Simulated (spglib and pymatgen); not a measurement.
# Lu₂FeC₄ structure problem

The cell below is in an arbitrary setting: basis, origin, orientation and order of atoms are not standard.

```yaml
crystal:
  lattice:
    - [-7.42980, 9.31056, 0.00000]
    - [-11.14470, 4.65528, 2.46631]
    - [0.00000, 9.31056, 0.00000]
  atoms:
    - { symbol: C, position: [0.86595, 0.75569, 0.56787] }
    - { symbol: C, position: [0.19244, 0.75569, 0.53324] }
    - { symbol: C, position: [0.69244, 0.75569, 0.68880] }
    - { symbol: C, position: [0.35548, 0.75569, 0.87020] }
    - { symbol: C, position: [0.85548, 0.75569, 0.02576] }
    - { symbol: C, position: [0.36595, 0.75569, 0.30715] }
    - { symbol: C, position: [0.18197, 0.75569, 0.99113] }
    - { symbol: C, position: [0.68197, 0.75569, 0.25185] }
    - { symbol: Fe, position: [0.77396, 0.25569, 0.27950] }
    - { symbol: Fe, position: [0.27396, 0.25569, 0.27950] }
    - { symbol: Lu, position: [0.86973, 0.75569, 0.28803] }
    - { symbol: Lu, position: [0.36973, 0.75569, 0.57943] }
    - { symbol: Lu, position: [0.17819, 0.75569, 0.27097] }
    - { symbol: Lu, position: [0.67819, 0.75569, 0.97957] }
```

### Question
Reduce this cell to its standard setting and name the space group.

### Answer
Orthorhombic, point group mmm, Pearson symbol oI28; the primitive cell holds 14 atoms. Sites, in one of the equivalent choices of origin:

Space group Ibam (No. 72); a = 7.430 Å, b = 9.311 Å, c = 4.933 Å, α = 90.00°, β = 90.00°, γ = 90.00°

| atom | site | symmetry | x | y | z |
|---|---|---|---|---|---|
| Lu | 8j | ..m | 0.1542 | 0.3543 | 0.0000 |
| Fe | 4a | 222 | 0.0000 | 0.0000 | 0.2500 |
| C | 8j | ..m | 0.3420 | 0.1304 | 0.0000 |
| C | 8j | ..m | 0.1685 | 0.0778 | 0.0000 |

The structure is the DFT-relaxed one (GGA, GGA+U or r2SCAN) of Materials Project entry mp-1104515. Analysis: spglib and pymatgen, 0.01 Å.
